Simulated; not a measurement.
System: In2Se3 (layers cut from the bulk crystal).

The cell holds 5 atoms: 3 Se and 2 In. Its edges and angles: a = 3.901 Å, b = 3.902 Å, c = 36.000 Å, α = 90.0°, β = 90.0°, γ = 120.0°. It derives from In2Se3. Vacuum lies along c.

```xyz
5
Lattice="3.9010 0.0006 0.0000 -1.9516 3.3787 0.0000 0.0000 0.0000 36.0000" Properties=species:S:1:pos:R:3
Se    0.0038    2.2610   14.8120
In    1.9545    1.1348   16.1649
Se    0.0052    0.0090   18.0000
In    0.0053    2.2625   19.8351
Se    1.9561    1.1363   21.1880
```

The structure was relaxed with PBEsol-D3(BJ). The runs that relaxed it are not among those shown.

Gaps computed with an electronic-structure code without a self-energy: PBEsol 0.37 eV and PBEsol+SOC 0.26 eV.

Question: What gap should G0W0 on PBEsol give (6×6×1 mesh, 380 empty bands, screening to 50 eV, PAW set soft_1 files)?

About 0.92 eV: on its mesh the run moves the gap from 0.38 eV by +0.55 eV. Spin-orbit coupling is not in that value; its −0.11 eV at the PBEsol level would bring it to about 0.81 eV. Bands and cutoff are finite, so the gap is not at the basis limit. The miss can reach some tenths of an eV and take either sign; the mesh is an error of its own. The mesh in the plane is coarse for a sheet; gap and any exciton binding can still move on denser ones. The many-body steps are scalar-relativistic: spin-orbit coupling is not in them.

Wall times in the study that this comes from, which may hold more runs than are used here (In2Se3, 5 atoms, k-mesh 6×6×1, cutoff 420 eV), all on 4 threads of Arm Neoverse V1, shared host:

| run | level | empty bands | screening cutoff | frequencies | wall time |
| --- | --- | --- | --- | --- | --- |
| SCF and bands | PBEsol | – | – | – | 13 s |
| G0W0 | PBEsol | 380 | 50 eV | contour deformation | 15 min |
| SCF and bands | PBEsol, spin-orbit | – | – | – | 80 s |

[Paths, hosts, dates, memory and timing lines, banners, echoed tables and standing remarks are left out of the program output.]

[Logs are printed without paths, hosts, clocks, repeated set-up lines and the standing remarks that a program may print on its own settings, such as how far it seeks lower states.]

[Runs of the session that timed out or met a known fault of the program may be left out.]

[Cells called generated may have been cut or substituted from an entry of the Crystallography Open Database or the Materials Project.]

[Hosts, paths, dates, database ids (printed as entryN), source tags and the programs' standing remarks are cut or masked in the printed files.]
